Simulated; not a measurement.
# Relaxing random alloy of the zinc-blende GaP-InP line, x = 0.75 (64 atoms), part 2 of 3

How does random alloy of the zinc-blende GaP-InP line, x = 0.75 (64 atoms) relax, and what do bonds, charges and levels look like afterwards?

Kohn-Sham DFT, PBE, PAW (set soft_2), plane waves.

The cell: 8 Ga, 32 P and 24 In. The host structure and its lattice constant were typed by rule, without a check against the phase diagram. Only the Γ point is sampled in the main run, in a cell whose shortest periodic width is 12 Å.

So far. Step 3 (Cell and atoms relaxed): The relaxation changed the energy by -41.0 meV/atom, and atoms moved by 0.11 Å r.m.s., 0.20 Å at most.

### 5. Single point at the relaxed geometry

One more single point at the end of the walk gives the fuller output and checks the residual forces.

File input.yaml:

```yaml
crystal:
  lattice:
    - [11.70451, -0.00095, -0.0001]
    - [-0.00095, 11.69248, -0.00221]
    - [-0.0001, -0.00221, 11.68711]
  atoms:
    - { symbol: Ga, position: [0.0063, 0.00136, 0.99961] }
    - { symbol: P, position: [0.12825, 0.12652, 0.11038] }
    - { symbol: In, position: [0.00301, 0.24562, 0.24789] }
    - { symbol: P, position: [0.12743, 0.37472, 0.37355] }
    [... 54 atom lines left out ...]
    - { symbol: In, position: [0.49544, 0.74843, 0.75271] }
    - { symbol: P, position: [0.62516, 0.87527, 0.87527] }
    - { symbol: In, position: [0.74783, 0.50069, 0.75269] }
    - { symbol: P, position: [0.87685, 0.62695, 0.8754] }
    - { symbol: In, position: [0.75236, 0.75265, 0.49444] }
    - { symbol: P, position: [0.88239, 0.8802, 0.61749] }
kpoints:
  mp_grid: { grid: [1, 1, 1] }
hamiltonian:
  xc: pbe
scf:
  occupations: { method: fermi_dirac, width: 0.025 }
output:
  forces: true
  stress: true
  populations: true
  dos:
    method: { smearing: { sigma: 0.08 } }
    de: 0.05
    projected: { site_lists: { Ga: [Ga], In: [In], P: [P] } }
  eigenvalues: true
  write_density: true
  write_potential: true
  volumetric_format: npy
```

Started as:

```
dft run input.yaml --threads 4 --pin off --max-ram 8192MiB --backend cpu --events-out ev --progress --plain --runs-dir out
```

Numbers of over 12 decimals in the logs are rounded to 6 here.

Log:

```text
[...]
Crystal: 64 atoms, lattice volume = 1599.436 Å³
Basis set: ecut = 420 eV, 31377 PW (Γ), exchange–correlation on 160×160×160 points (8 copies of the dense FFT grid, shifted against one another)
Bands: 352, of which v1, the nominal top of the filled ones, is band 288 counted from 1 (287 counted from 0)
Symmetry: 1 space group operations
[...]
k-points: 1
[...]
SCF iter   1: F=—  HF=-188807.838244 eV  |F-HF|=—  |Δ(HF+E_count)|=         —  Δρ=1.09e-3  dr2=1.62e-2  ethr=1.77e-3  ⟨swp⟩=8.0  Hψ=1588  notcnv=0  defer=21
[...]
SCF iter   8: F=-188807.803694 eV  HF=-188807.803694 eV  |F-HF|=5.82e-11  |Δ(HF+E_count)|=   2.89e-7  Δρ=1.15e-6  dr2=3.96e-8  ethr=1.74e-11  ⟨swp⟩=22.0  Hψ=3115  notcnv=0
SCF 1 converged in 8 iterations: F = -188807.803694 eV  dr2 = 3.96e-8
[...]
SCF converged after 8 iterations
Free energy (F): -188807.803694 eV
[...]
Internal energy: -188807.803680 eV  (E = F + TS)
E sigma→0 (E₀):  -188807.803687 eV
Entropy (-TS):   -0.000013 eV (-0.000 meV/atom)
Fermi energy:    6.844493 eV
[...]
--- Forces (eV/Å), atoms counted from 1 ---
  atom   1  Ga     0.00296097    -0.00347739    -0.00360705
  atom   2  P     -0.00112987     0.00192034     0.00367543
  atom   3  In     0.00086482    -0.00022433     0.00207132
  atom   4  P     -0.00293304     0.00127525     0.00007475
  atom   5  In    -0.00008855    -0.00403927     0.00083252
  atom   6  P      0.00191989     0.00224805    -0.00130456
  atom   7  Ga    -0.00170012     0.00118082    -0.00652452
  atom   8  P      0.00030281    -0.00113253     0.00395911
  atom   9  Ga     0.00589538    -0.00241524    -0.00181068
  atom  10  P     -0.00030095     0.00164208     0.00050365
  atom  11  In     0.00578616     0.00167682     0.00085440
  atom  12  P      0.00023731     0.00090608     0.00189189
  atom  13  Ga    -0.00064095    -0.00292459    -0.00011017
  atom  14  P      0.00006791     0.00105977     0.00445152
[...]
atom  63  In    -0.00278124    -0.00114227     0.00078671
  atom  64  P     -0.00140697     0.00001343    -0.00069681
  max |Σ_I F_I| component: 4.09e-6 eV/Å
--- Stress (GPa, compression-positive) ---
        0.002646      -0.002880      -0.008040
       -0.002880      -0.002793       0.005612
       -0.008040       0.005612      -0.002752
  P = ⅓ Tr σ = -0.0010 GPa (-0.010 kbar)
--- Band table (eV) ---
[...]
--- Löwdin populations: 64 sites ---
  site symbol       q [e]
     0     Ga     12.9082
     1      P      5.1604
     2     In     12.6781
[...]
63      P      5.2172
  spilling = 0.002373 (of n_electrons = 576.000000)
```

It took 24 s on 4 threads of Arm Neoverse V2, shared host; peak memory 1.9 GiB.

The run gave:

```
free energy                                      : -188807.8037 eV
free energy per atom                             : -2950.1219 eV/atom
SCF cycles                                       : 8
pressure                                         : -0.0009661 GPa
r.m.s. force component                           : 0.00212 eV/Å
longest force                                    : 0.00752 eV/Å
Fermi energy                                     : 6.844 eV
gap (highest filled to lowest empty level) : 0.5958 eV
spilling of the projection                       : 0.002373
```

Löwdin charges by element (they lack the spilled electrons, 0.021 e an atom on average):

| element | coordination | atoms | mean charge (e) | spread | least | most |
| --- | --- | --- | --- | --- | --- | --- |
| Ga | all | 8 | 0.0858 | 0.0037 | 0.0817 | 0.0918 |
| In | all | 24 | 0.322 | 0.0033 | 0.315 | 0.329 |
| P | all | 32 | -0.220 | 0.0485 | -0.283 | -0.156 |

Charge against the make-up of the first shell:

| Ga neighbours of P | atoms | mean charge (e) |
| --- | --- | --- |
| 0 | 10 | -0.282 |
| 1 | 12 | -0.219 |
| 2 | 10 | -0.159 |

Density of states as counts of states in windows of 1 eV (from the Fermi level), total and the larger projections:

| from (eV) | to (eV) | total | P p | In p | In s | P s | In d | Ga d |
| --- | --- | --- | --- | --- | --- | --- | --- | --- |
| -16 | -15 | 0.2 | 0.0 | 0.0 | 0.0 | 0.0 | 0.0 | 0.2 |
| -15 | -14 | 319.8 | 1.5 | 0.4 | 0.1 | 2.1 | 236.4 | 79.2 |
| -14 | -12 | 0.0 | 0.0 | 0.0 | 0.0 | 0.0 | 0.0 | 0.0 |
| -12 | -11 | 4.9 | 0.1 | 0.5 | 0.8 | 2.5 | 0.1 | 0.0 |
| -11 | -10 | 38.6 | 1.1 | 6.1 | 4.5 | 21.0 | 1.1 | 0.2 |
| -10 | -9 | 20.6 | 0.1 | 4.1 | 0.4 | 13.5 | 0.8 | 0.1 |
| -9 | -7 | 0.0 | 0.0 | 0.0 | 0.0 | 0.0 | 0.0 | 0.0 |
| -7 | -6 | 13.6 | 6.1 | 0.8 | 2.5 | 0.3 | 0.0 | 0.0 |
| -6 | -5 | 29.0 | 13.1 | 1.5 | 10.1 | 1.8 | 0.1 | 0.0 |
| -5 | -4 | 7.4 | 3.3 | 0.5 | 2.4 | 0.8 | 0.1 | 0.0 |
| -4 | -3 | 51.2 | 29.5 | 9.2 | 3.7 | 2.5 | 0.3 | 0.1 |
| -3 | -2 | 20.8 | 13.5 | 5.5 | 0.3 | 0.1 | 0.1 | 0.0 |
| -2 | -1 | 63.7 | 48.6 | 10.9 | 0.0 | 0.0 | 0.5 | 0.1 |
| -1 | 0 | 6.2 | 5.6 | 0.4 | 0.0 | 0.0 | 0.1 | 0.0 |
| 0 | 1 | 3.6 | 0.2 | 0.3 | 1.2 | 1.3 | 0.0 | 0.0 |
| 1 | 2 | 18.8 | 3.2 | 4.2 | 3.5 | 3.2 | 0.0 | 0.0 |
| 2 | 3 | 47.1 | 11.1 | 11.7 | 8.9 | 5.6 | 0.1 | 0.0 |
| 3 | 4 | 18.9 | 6.4 | 5.8 | 2.6 | 0.1 | 0.0 | 0.0 |

The levels nearest the highest filled one (over half full), pooled over k-points and spins:

| level less the highest filled one (eV) | occupation |
| --- | --- |
| -0.848 | 2 |
| -0.811 | 2 |
| -0.798 | 2 |
| -0.0122 | 2 |
| -0.0068 | 2 |
| 0 | 2 |
| 0.596 | 0 |
| 1.28 | 0 |
| 1.34 | 0 |
| 1.38 | 0 |
| 1.40 | 0 |
| 1.75 | 0 |

Electrostatic potential energy in the ac plane at fractional y = 0.000, with atoms of Ga and In within 0.2 Å of it. With pseudopotentials it is smooth inside the atoms' cores, unlike the true potential.

Values in eV, 13 rows by 16 columns, each cell a mean:
```
-12   1   9  11  11  10   3 -22 -24   0  10  11  11  10   7  -8
  7   8   8   8   8   9   9   7   6   9   9   7   7   8   9   8
 11  10   5 -11 -11   3  10  11  11  10   5 -18 -26  -3   9  11
 11  10   4 -14 -14   2  10  11  11  10   4 -25 -32  -7   9  11
  9   9   8   5   5   8   9   9   9   9   8   4   1   7   9   9
 -6   4   9  10  10  10   6 -12 -15   3   9  10  10  10   7  -3
-16  -2  10  11  11  10   0 -31 -34  -5   9  11  11  10   5 -14
 -1   7   9  10  10  10   7  -4  -6   6  10  10  10   9   8   1
 10  10   7  -3  -4   6   9  10  10  10   8  -2  -6   5   9  10
 11  10   0 -31 -33  -5   9  11  11  10   3 -28 -34  -9   9  11
 10  10   5 -15 -17   3  10  10  10  10   6 -11 -17   1   9  10
  4   8   9   9   9   9   8   3   2   8   9   9   9   9   9   6
-15  -2   9  11  11  10   1 -28 -30  -2   9  11  11  10   6 -11
```
Columns run along a (11.7 Å; values clipped at the 3rd and 97th percentile), rows up along c (11.7 Å). Atoms in or near the plane, at fractional coordinates: Ga at (0.01, 0.00), In at (0.25, 0.25), Ga at (0.00, 0.50), Ga at (0.24, 0.75), In at (0.50, 0.00), In at (0.76, 0.25), In at (0.50, 0.50), In at (0.75, 0.75).

Valence density in the ac plane at fractional y = 0.000, with atoms of Ga and In within 0.2 Å of it. It is the smooth field of the valence electrons, not physical close to the nuclei.

Ten steps, logarithmic in the rise over the least value, from '0' (0 e/Å³) to '9' (33 e/Å³), each cell a mean:
```
862100000000013566410000000000126
221100000000001233110000000000112
000000000000000000000000000000000
000001111100000000000001111100000
000001245310000000000013453200000
000001389721000000000025776310000
000001368521000000000014665210000
000001122110000000000012332100000
000000000000000000000000000000000
111100000000001111100000000000001
431100000000012454210000000000113
972100000000013677410000000000138
852100000000013566410000000000137
211000000000001232100000000000112
000000000000000000000000000000000
000000111100000000000001111100000
000001244321000000000013443210000
000001467631000000000024776310000
000001467531000000000014665210000
000001133210000000000012332100000
000000000000000000000000000000000
110000000000000111100000000000001
431100000000012454210000000000113
973100000000013676410000000000137
```
Columns run along a (11.7 Å), rows up along c (11.7 Å). Atoms in or near the plane, at fractional coordinates: Ga at (0.01, 0.00), In at (0.25, 0.25), Ga at (0.00, 0.50), Ga at (0.24, 0.75), In at (0.50, 0.00), In at (0.76, 0.25), In at (0.50, 0.50), In at (0.75, 0.75).

Mean Löwdin charges: Ga +0.09, In +0.32, P -0.22 e. Charges this small depend on the projection, at times even in sign. The charge on P changes by +0.061 e for each Ga neighbour that takes the place of another kind, on average.

A closer look about Ga29, picked at random: 10 atoms, nearest first, numbered in the order of the input, with positions taken from that point.

| atom | x | y | z | distance (Å) | bonds | Löwdin charge (e) |
| --- | --- | --- | --- | --- | --- | --- |
| Ga29 | 0.00 | 0.00 | 0.00 | 0.00 | 4 | 0.08 |
| P16 | 1.35 | -1.34 | -1.45 | 2.39 | 4 | -0.22 |
| P30 | 1.40 | 1.35 | 1.42 | 2.41 | 4 | -0.16 |
| P12 | -1.35 | -1.43 | 1.40 | 2.42 | 4 | -0.16 |
| P26 | -1.38 | 1.41 | -1.40 | 2.42 | 4 | -0.22 |
| Ga49 | 2.82 | 0.02 | 2.86 | 4.02 | 4 | 0.09 |
| In43 | 2.82 | -2.87 | -0.01 | 4.02 | 4 | 0.32 |
| Ga7 | -0.03 | -2.89 | 2.80 | 4.02 | 4 | 0.09 |
| In17 | -2.90 | 0.04 | 2.87 | 4.08 | 4 | 0.32 |
| In59 | 2.84 | 2.93 | -0.03 | 4.09 | 4 | 0.32 |

The column of bonds counts only the pairs P-In within 2.98 Å, P-Ga within 2.88 Å; other neighbours, such as metal atoms beside each other in a compound, aren't counted, and periodic images can show an atom twice.

### 6. K-mesh 2×2×2

Large cells are often run on few k-points; this run checks whether the reference had enough.

input.yaml, as its differences from that of step 5:

```diff
@@ -8,3 +8,3 @@
 kpoints:
-  mp_grid: { grid: [1, 1, 1] }
+  mp_grid: { grid: [2, 2, 2] }
 hamiltonian:
@@ -22,4 +22 @@
   eigenvalues: true
-  write_density: true
-  write_potential: true
-  volumetric_format: npy
```

Log:

```text
[...]
Crystal: 64 atoms, lattice volume = 1599.436 Å³
Basis set: ecut = 420 eV, 31377 PW (Γ), exchange–correlation on 160×160×160 points (8 copies of the dense FFT grid, shifted against one another)
Bands: 352, of which v1, the nominal top of the filled ones, is band 288 counted from 1 (287 counted from 0)
Symmetry: 1 space group operations
[...]
k-points: 8
[...]
SCF iter   1: F=—  HF=-188811.807182 eV  |F-HF|=—  |Δ(HF+E_count)|=         —  Δρ=1.55e-3  dr2=8.38e-2  ethr=1.77e-3  ⟨swp⟩=7.9  Hψ=12649  notcnv=0  defer=118
[...]
SCF iter   7: F=—  HF=-188811.762338 eV  |F-HF|=—  |Δ(HF+E_count)|=   9.05e-6  Δρ=6.08e-6  dr2=1.22e-6  ethr=1.65e-9  ⟨swp⟩=3.0  Hψ=5133  notcnv=0  defer=447
SCF iter   8: F=-188811.762339 eV  HF=-188811.762339 eV  |F-HF|=8.01e-8  |Δ(HF+E_count)|=   1.09e-6  Δρ=1.78e-6  dr2=5.86e-8  ethr=1.74e-11  ⟨swp⟩=12.6  Hψ=16468  notcnv=0
SCF 1 converged in 8 iterations: F = -188811.762339 eV  dr2 = 5.86e-8
[...]
SCF converged after 8 iterations
Free energy (F): -188811.762339 eV
[...]
Internal energy: -188811.762338 eV  (E = F + TS)
E sigma→0 (E₀):  -188811.762338 eV
Entropy (-TS):   -0.000001 eV (-0.000 meV/atom)
Fermi energy:    6.805422 eV
[...]
Σ components = -188811.762339   (vs F -188811.762339, Δ=0.00e0)
--- Forces (eV/Å), atoms counted from 1 ---
  atom   1  Ga    -0.00242286    -0.00907808     0.00089252
  atom   2  P      0.00336917     0.00465684     0.01905547
  atom   3  In    -0.00561960    -0.00702729     0.00288297
  atom   4  P      0.00569716    -0.00269188    -0.00178916
[...]
atom  64  P     -0.00577892    -0.00918060     0.00375239
  max |Σ_I F_I| component: 8.45e-6 eV/Å
--- Stress (GPa, compression-positive) ---
       -0.113301      -0.009652      -0.009507
       -0.009652      -0.116457       0.003702
       -0.009507       0.003702      -0.114898
  P = ⅓ Tr σ = -0.1149 GPa (-1.149 kbar)
--- Band table (eV; the first three rows and the last of 8) ---
[...]
--- Löwdin populations: 64 sites ---
  site symbol       q [e]
     0     Ga     12.9277
     1      P      5.1391
     2     In     12.6988
[...]
63      P      5.1967
  spilling = 0.002442 (of n_electrons = 576.000000)
```

Elapsed: 4.4 min, on 4 threads; peak memory 5.7 GiB; 15 min of CPU time.

The program notes that it cut back its work space to fit the memory limit.

Geometry and reference: those of the single point at the relaxed geometry.

Forces differ from those of the single point at the relaxed geometry by 6.2 meV/Å r.m.s.; the energy by -62 meV/atom, the pressure by -0.11 GPa and the gap by +0.016 eV. It took 4.4 min and 8 cycles; the reference's time can't be set against it, since the two runs asked for unlike analyses.

(Part 2 of 3 ends here.)

[Logs are printed without paths, hosts, clocks, repeated set-up lines and the standing remarks that a program may print on its own settings, such as how far it seeks lower states.]

[Hosts, paths, dates, database ids (printed as entryN), source tags and the programs' standing remarks are cut or masked in the printed files.]
